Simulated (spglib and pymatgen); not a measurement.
## Eu(GeIr)$_{2}$ structure problem

The cell below is in an arbitrary setting: basis, origin, orientation and order of atoms are not standard.

```cif
data_Eu2Ge4Ir4
_chemical_formula_sum 'Eu2 Ge4 Ir4'
_space_group_name_H-M_alt 'P 1'
_space_group_IT_number 1
_cell_length_a 16.08904
_cell_length_b 6.04482
_cell_length_c 6.04482
_cell_angle_alpha 40.489
_cell_angle_beta 30.994
_cell_angle_gamma 39.893
loop_
_space_group_symop_operation_xyz
  'x, y, z'
loop_
_atom_site_label
_atom_site_type_symbol
_atom_site_fract_x
_atom_site_fract_y
_atom_site_fract_z
_atom_site_occupancy
Eu1 Eu 0.88258 0.33006 0.78946 1
Eu2 Eu 0.38258 0.83006 0.78946 1
Ge1 Ge 0.19599 0.64346 0.78946 1
Ge2 Ge 0.06918 0.51665 0.78946 1
Ge3 Ge 0.56918 0.01665 0.78946 1
Ge4 Ge 0.69599 0.14346 0.78946 1
Ir1 Ir 0.75758 0.70506 0.28946 1
Ir2 Ir 0.00758 0.95506 0.28946 1
Ir3 Ir 0.50758 0.45506 0.28946 1
Ir4 Ir 0.25758 0.20506 0.28946 1
```

Question: Find the space group, the conventional cell and the occupied Wyckoff positions.

Answer: Tetragonal, point group 4/mmm, Pearson symbol tI10; the primitive cell holds 5 atoms. Sites, in one of the equivalent choices of origin:

Space group I4/mmm (No. 139); a = 4.1833 Å, b = 4.1833 Å, c = 10.5432 Å, α = 90.00°, β = 90.00°, γ = 90.00°

```json
[
 {"atom": "Eu", "site": "2a", "symmetry": "4/mmm", "x": "0.0000", "y": "0.0000", "z": "0.0000"},
 {"atom": "Ge", "site": "4e", "symmetry": "4mm", "x": "0.0000", "y": "0.0000", "z": "0.3732"},
 {"atom": "Ir", "site": "4d", "symmetry": "-4m2", "x": "0.0000", "y": "0.5000", "z": "0.2500"}
]
```

The structure is the DFT-relaxed one (GGA, GGA+U or r2SCAN) of Materials Project entry mp-570058. (spglib and pymatgen; tolerance 0.01 Å.)
